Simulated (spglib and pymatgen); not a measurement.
```cif
data_Cu8O16Sc4
_chemical_formula_sum 'Sc4 Cu8 O16'
_space_group_name_H-M_alt 'C2/c'
_space_group_IT_number 15
_space_group_name_Hall '-C 2yc'
_cell_length_a 7.55307
_cell_length_b 9.36518
_cell_length_c 5.40216
_cell_angle_alpha 90.000
_cell_angle_beta 133.479
_cell_angle_gamma 90.000
loop_
_atom_site_label
_atom_site_type_symbol
_atom_site_symmetry_multiplicity
_atom_site_Wyckoff_symbol
_atom_site_fract_x
_atom_site_fract_y
_atom_site_fract_z
_atom_site_occupancy
Sc1 Sc 4 e 0.00000 0.12612 0.25000 1
Cu1 Cu 4 b 0.00000 0.50000 0.00000 1
Cu2 Cu 4 c 0.25000 0.25000 0.00000 1
O1 O 8 f 0.19666 0.07347 0.09450 1
O2 O 8 f 0.16006 0.32004 0.21563 1
```

Problem. Describe the stacking of atomic layers parallel to (010) and the surface mesh of an ideal cut.

Solution. Surface mesh 5.402 Å × 5.485 Å, angle 92.1°, area 29.61 Å². The stacking repeats (up to a lateral shift) every 4.683 Å. Layers (atoms within 0.1 Å grouped), per mesh:

| layer | height (Å) | atoms | gap to next (Å) |
|---|---|---|---|
| 1 | 0.00 | O2 | 0.49 |
| 2 | 0.49 | Sc | 0.50 |
| 3 | 1.00 | O2 | 0.66 |
| 4 | 1.65 | Cu2 | 0.66 |
| 5 | 2.31 | O2 | 0.50 |
| 6 | 2.81 | Sc | 0.49 |
| 7 | 3.31 | O2 | 0.69 |
| 8 | 3.99 | Cu2 | 0.69 |

Structure: Materials Project mp-755805, relaxed with DFT. Worked out with spglib and pymatgen to 0.01 Å.
